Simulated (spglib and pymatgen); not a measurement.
```cif
data_Ge20Rh12Y8
_chemical_formula_sum 'Y8 Ge20 Rh12'
_space_group_name_H-M_alt 'C2/c'
_space_group_IT_number 15
_space_group_name_Hall '-C 2yc'
_cell_length_a 11.57363
_cell_length_b 12.08421
_cell_length_c 5.95347
_cell_angle_alpha 90.000
_cell_angle_beta 119.018
_cell_angle_gamma 90.000
loop_
_atom_site_label
_atom_site_type_symbol
_atom_site_symmetry_multiplicity
_atom_site_Wyckoff_symbol
_atom_site_fract_x
_atom_site_fract_y
_atom_site_fract_z
_atom_site_occupancy
Y1 Y 8 f 0.27125 0.13627 0.26721 1
Ge1 Ge 8 f 0.33339 0.40366 0.33339 1
Ge2 Ge 4 e 0.00000 0.21321 0.25000 1
Ge3 Ge 4 e 0.00000 0.50725 0.25000 1
Ge4 Ge 4 e 0.00000 0.22231 0.75000 1
Rh1 Rh 8 f 0.10269 0.35768 0.11691 1
Rh2 Rh 4 e 0.00000 0.00151 0.25000 1
```

Question: Do the factor-group analysis of the Γ-point phonons.

Answer: Point group 2/m, 20 atoms in the primitive cell, 60 modes. Γ = 13Ag + 17Bg + 13Au + 17Bu. Acoustic: Au + 2Bu. IR active: 12Au + 15Bu. Raman active: 13Ag + 17Bg. Silent: none. (Labels as in phonopy's character tables, standard setting.)

Structure: Materials Project mp-1106022, relaxed with DFT. (spglib and pymatgen; tolerance 0.01 Å.)
